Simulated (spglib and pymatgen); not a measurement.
Film: K3Ag3As2, R-3m, hexagonal axes (No. 166), a = b = 5.9867 Å, c = 21.4228 Å, α = β = 90.00°, γ = 120.00°.

Substrate: CaF2, Fm-3m (No. 225), a = b = c = 5.5160 Å, α = β = γ = 90.00°; face (001).

Q: How well do low-index faces of K3Ag3As2 match CaF2 (001)? Give a small common cell within about 3 % in length and 1 % in angle.

A: Several could match; the one computed here: lattice matching after Zur and McGill, cells up to 250 Å², about 3 % in length and 1 % in angle, strain as put on the film; geometry alone, chemistry at the interface ignored.

```json
[
 {"film face": "(001)", "film meshes": "none", "substrate meshes": "–", "area (Å²)": "–", "side 1 (Å)": "–", "side 2 (Å)": "–", "angle (°)": "–", "strain 1 (%)": "–", "strain 2 (%)": "–"},
 {"film face": "(100)", "film meshes": "none", "substrate meshes": "–", "area (Å²)": "–", "side 1 (Å)": "–", "side 2 (Å)": "–", "angle (°)": "–", "strain 1 (%)": "–", "strain 2 (%)": "–"},
 {"film face": "(110)", "film meshes": "none", "substrate meshes": "–", "area (Å²)": "–", "side 1 (Å)": "–", "side 2 (Å)": "–", "angle (°)": "–", "strain 1 (%)": "–", "strain 2 (%)": "–"},
 {"film face": "(012)", "film meshes": "2", "substrate meshes": "6", "area (Å²)": "91.3", "side 1 (Å)": "7.80", "side 2 (Å)": "11.70", "angle (°)": "90.0", "strain 1 (%)": "-1.7", "strain 2 (%)": "-2.3"}
]
```

CaF2: Coordinates from mp-2741 of the Materials Project (computed, not measured).

Coordinates from mp-14206 of the Materials Project (computed, not measured). Worked out with spglib and pymatgen to 0.01 Å.
